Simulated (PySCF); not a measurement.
Gas-phase reaction: AlOH + AlF2OH + 2 HO2 → 2 AlOF + 2 H2O2

Method: PySCF energies plus ideal-gas RRHO corrections (1 bar). † marks an energy on the PBE0/def2-TZVP geometry and frequencies. CCSD(T) freezes the core. Open shells (unrestricted): HO2 (multiplicity 2); the rest are closed-shell singlets. AlF2OH: computed as isolated molecules; such fragments, hydroxides, amides, oligomers or adducts are transient or little studied in the gas. CCSD(T) isn't extrapolated to the basis-set limit. Warning, large T1 diagnostic: AlOF (CCSD(T)/def2-SVP†, CCSD(T)/def2-TZVPP†).

| level | ΔH°(298 K), kJ |
|---|---|
| CCSD(T)/def2-SVP† | … |
| CCSD(T)/def2-TZVPP† | 171 |
| HF/def2-TZVP† | 428 |
| PBE/def2-TZVP† | … |
| r2SCAN/def2-TZVP† | … |
| ωB97X-V/def2-TZVP† | 220 |

Task: Complete the blanks.

Result: 
- CCSD(T)/def2-SVP†, ΔH°(298 K), kJ: 220
- PBE/def2-TZVP†, ΔH°(298 K), kJ: 167
- r2SCAN/def2-TZVP†, ΔH°(298 K), kJ: 197
